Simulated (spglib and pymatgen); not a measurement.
## In$_{2}$(Co$_{7}$B$_{2}$)$_{3}$ in Fm-3m

```cif
data_B24Co84In8
_chemical_formula_sum 'In8 Co84 B24'
_space_group_name_H-M_alt 'Fm-3m'
_space_group_IT_number 225
_space_group_name_Hall '-F 4 2 3'
_cell_length_a 10.56839
_cell_length_b 10.56839
_cell_length_c 10.56839
_cell_angle_alpha 90.000
_cell_angle_beta 90.000
_cell_angle_gamma 90.000
loop_
_atom_site_label
_atom_site_type_symbol
_atom_site_symmetry_multiplicity
_atom_site_Wyckoff_symbol
_atom_site_fract_x
_atom_site_fract_y
_atom_site_fract_z
_atom_site_occupancy
In1 In 8 c 0.25000 0.25000 0.25000 1
Co1 Co 4 a 0.00000 0.00000 0.00000 1
Co2 Co 32 f 0.38650 0.38650 0.38650 1
Co3 Co 48 h 0.00000 0.16743 0.16743 1
B1 B 24 e 0.00000 0.00000 0.27626 1
```

Question: Decompose the zone-centre vibrations into irreducible representations and say which are IR or Raman active.

Answer: Point group m-3m, 29 atoms in the primitive cell, 87 modes. Γ = 3A1g + A2g + 4Eg + 4T1g + 6T2g + 2A2u + 2Eu + 9T1u + 4T2u. Acoustic: T1u. IR active: 8T1u. Raman active: 3A1g + 4Eg + 6T2g. Silent: A2g + 4T1g + 2A2u + 2Eu + 4T2u. (Labels as in phonopy's character tables, standard setting.)

Structure: Materials Project mp-1194164, relaxed with DFT. Analysis: spglib and pymatgen, 0.01 Å.
